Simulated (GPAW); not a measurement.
# Polarising V2CCl2 MXene monolayer with a field along the normal

The dipole of the cell at several fields, atoms fixed. What does the strongest field give, and what length does the slope stand for?

How it was computed: GPAW 26.7.0, plane waves (500 eV), PAW setups, PBE, 12×12 mesh, a dipole layer in the vacuum; geometry relaxed without an applied field with GPAW. The cell's area is 8.86 Å², and e/ε0 = 180.95 V Å.

Results, with one row withheld:

| field (V/Å) | dipole (e Å) |
| --- | --- |
| −0.2 | −0.0658 |
| −0.1 | −0.0329 |
| −0.05 | −0.0165 |
| 0.05 | 0.0165 |
| 0.1 | 0.0329 |
| 0.2 | 0.0658 |
| 0.3 | ? |

To predict: What is the dipole at 0.3 V/Å?

A: A line through the 6 points has the slope α = 0.329 e Å per V/Å and the intercept p₀ = 0.0000 e Å (r.m.s. residual 2.8e−05). At 0.3 V/Å it gives p = 0.0000 + 0.329 × 0.3 = 0.0987 e Å; the run gives 0.0987 e Å, so the response stays linear to 0.0 % of the induced part. Dividing by ε0 and the area: α/(ε0 A) = 0.329 × 180.95 / 8.86 = 6.72 Å, against 5.24 Å between the outer nuclei.

Caveats: This is the electronic response alone; ions that move would add to it in polar layers. Spin-polarised runs started from parallel moments; another order may lie lower.

Wall times in the study that this comes from, which may hold more runs than are used here (GPAW, PBE, spin-polarised, V2CCl2, 5 atoms, k-mesh 12×12), all on 1 thread of Arm Neoverse V1, shared host:

| run | cutoff | runs | wall time |
| --- | --- | --- | --- |
| relaxation | 600 eV | 1 | 44 min |
| whole script | 500 eV | 8 | 5 to 23 min each |
